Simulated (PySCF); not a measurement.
Gas-phase reaction: 2 ZrCl2(OH)2 + 4 HOCl + O2 = 2 ZrCl4.H2O + 4 HO2

Energies from PySCF (xtb for GFN2), thermal terms from the rigid-rotor harmonic-oscillator model, ideal gas at 1 bar. † marks an energy on the PBE0/def2-TZVP geometry and frequencies; other levels use their own. MP2 freezes the core. Open shells (unrestricted): O2 (multiplicity 3), HO2 (multiplicity 2); the rest are closed-shell singlets. GFN2 has no spin-polarisation term. B3LYP is the form with VWN-RPA correlation. Zr: scalar-relativistic def2 core potential, no spin-orbit coupling. Adducts (ZrCl4.H2O) have no counterpoise correction, and HF, PBE, BLYP, B3LYP and PBE0 lack dispersion. ZrCl2(OH)2, ZrCl4.H2O: computed as isolated molecules; such fragments, hydroxides, amides, oligomers or adducts are transient or little studied in the gas. MP2 isn't extrapolated to the basis-set limit; its ΔH°(298 K) is 272.7 kJ in def2-SVP and 361.8 kJ in def2-TZVPP. The harmonic model lacks anharmonicity and excited electronic states, which grow with temperature; levels with a mode under 35 cm⁻¹ are left out. Soft modes under 120 cm⁻¹ make the harmonic entropy rough for ZrCl2(OH)2, ZrCl4.H2O.

ΔH° and ΔS° at 298 K: B3LYP/def2-TZVP† 260 kJ, -133 J/K; GFN2-xTB 135 kJ, -151 J/K; MP2/def2-SVP† 273 kJ, -133 J/K.

### Question
With the heat capacities included, give log10 K (1 bar) at 600, 1000, 1400, 1600, 2500 K from B3LYP/def2-TZVP†, GFN2-xTB, MP2/def2-SVP†.

### Answer
| T (K) | B3LYP/def2-TZVP† | GFN2-xTB | MP2/def2-SVP† |
|---|---|---|---|
| 600 | -29.6 | -19.7 | -30.7 |
| 1000 | -20.6 | -15.0 | -21.2 |
| 1400 | -16.7 | -13.0 | -17.1 |
| 1600 | -15.4 | -12.3 | -15.8 |
| 2500 | -12.2 | -10.6 | -12.5 |
